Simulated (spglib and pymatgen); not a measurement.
```cif
data_Dy64In16Rh16
_chemical_formula_sum 'Dy64 In16 Rh16'
_space_group_name_H-M_alt 'F-43m'
_space_group_IT_number 216
_space_group_name_Hall 'F -4 2 3'
_cell_length_a 13.59283
_cell_length_b 13.59283
_cell_length_c 13.59283
_cell_angle_alpha 90.000
_cell_angle_beta 90.000
_cell_angle_gamma 90.000
loop_
_atom_site_label
_atom_site_type_symbol
_atom_site_symmetry_multiplicity
_atom_site_Wyckoff_symbol
_atom_site_fract_x
_atom_site_fract_y
_atom_site_fract_z
_atom_site_occupancy
Dy1 Dy 24 g 0.06079 0.25000 0.25000 1
Dy2 Dy 24 f 0.00000 0.00000 0.31144 1
Dy3 Dy 16 e 0.90069 0.90069 0.90069 1
In1 In 16 e 0.66711 0.66711 0.66711 1
Rh1 Rh 16 e 0.10783 0.10783 0.10783 1
```

Problem. List the strongest reflections for Cu Kα radiation (λ = 1.54184 Å).

Solution. Simulated powder pattern, Cu Kα, λ = 1.54184 Å (kinematic, ideal powder, no thermal factors, no anomalous dispersion; the 30 strongest lines at most, above 1 %, up to 2θ = 90°):

```
2θ (°)  d (Å)  I/Imax (%)                hkl
------  -----  ----------  -----------------
11.27   7.848         2.6              (111)
28.63   3.118          25              (331)
32.26   2.775          51              (422)
34.28   2.616         100        (511)+(333)
37.43   2.403          32              (440)
39.21   2.298         5.7              (531)
39.79   2.265         1.5        (442)+(600)
43.67   2.073         2.6              (533)
46.27   1.962         2.8              (444)
47.79   1.903         5.6        (711)+(551)
48.28   1.885         2.4              (640)
50.23   1.816         2.0              (642)
51.65   1.770         9.7        (731)+(553)
53.97   1.699         1.7              (800)
55.32   1.661          10              (733)
55.77   1.648         2.1        (644)+(820)
57.53   1.602          47        (660)+(822)
58.83   1.570          13        (555)+(751)
62.22   1.492         2.7        (911)+(753)
65.51   1.425         2.5              (931)
68.71   1.366          14        (933)+(755)
69.10   1.359         1.9     (860)+(10 0 0)
70.67   1.333         8.1     (10 2 0)+(862)
71.84   1.314         9.9        (951)+(773)
75.30   1.262         3.0     (10 4 0)+(864)
80.95   1.188         1.8     (955)+(11 3 1)
83.93   1.153         4.6     (973)+(11 3 3)
85.78   1.133         8.6     (884)+(12 0 0)
86.89   1.121          14     (11 5 1)+(777)
88.73   1.103          15  (10 6 4)+(12 2 2)
```

The structure is the DFT-relaxed one (GGA, GGA+U or r2SCAN) of Materials Project entry mp-571230. Analysis: spglib and pymatgen, 0.01 Å.
